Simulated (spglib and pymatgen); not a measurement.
Cs$_{2}$HgPdCl$_{6}$ structure problem

Space group I4/mmm (No. 139); a = b = 7.629 Å, c = 11.121 Å, α = β = γ = 90.00°

```
atom  site  symmetry       x       y       z
----  ----  --------  ------  ------  ------
Cs      4d      -4m2  0.0000  0.5000  0.2500
Hg      2b     4/mmm  0.0000  0.0000  0.5000
Pd      2a     4/mmm  0.0000  0.0000  0.0000
Cl      4e       4mm  0.0000  0.0000  0.2874
Cl      8h      m.2m  0.2172  0.2172  0.0000
```

Q: With the formal charges Cs +1, Hg +2, Pd +2, Cl -1, give the electrostatic site potentials and the Ewald energy per formula unit.

A: Ewald energy -67.45 eV per Cs2HgPdCl6 (-6508 kJ/mol). Potentials: Cs (4d) -7.03 V, Hg (2b) -15.99 V, Pd (2a) -18.03 V, Cl (4e) 8.92 V, Cl (8h) 8.74 V (zero of potential: the cell average). This is the point-charge term alone, without repulsion, polarisation or covalency.

Structure: Materials Project mp-1079232, relaxed with DFT. (spglib and pymatgen; tolerance 0.01 Å.)
